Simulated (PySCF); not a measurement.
Be(SeH)(OSiH3) (BeH₄OSeSi), SMILES [SeH][Be][O][SiH3]. Heavy atoms are numbered as in [Be:1]([SeH:2])[O:4][SiH3:5]. Hydrogens are named by the atom that carries them.

Geometry optimised at PBE0-D3(BJ)/def2-SVP. The structure was generated by enumeration; whether it is a known compound was not checked. One conformer was computed; it need not be the lowest.

Calculation: PBE/def2-TZVPD in PySCF.

Mulliken values depend strongly on the basis, most of all with diffuse functions as here. ESP charges are fitted to the potential on shells at 1.4 to 2.0 van der Waals radii. Atomic charges (e), one atom of each kind:

```csv
atom,Mulliken,IAO,meta-Löwdin,ESP fit
Be1,-0.41,1.48,1.31,0.39
Se2 (SeH),-0.26,-0.71,-0.64,-0.28
H on Se2,0.14,…,0.08,0.10
O4,0.48,-1.25,-1.15,-0.28
Si5 (SiH3),0.13,…,0.71,0.22
H on Si5,-0.03,…,-0.11,-0.04
```

Q: Fill in the missing entries. (An estimate is asked for; the answer gives what the named calculation found.)

A: 
- H on Se2, IAO: 0.07
- Si5 (SiH3), IAO: 0.83
- H on Si5, IAO: -0.14
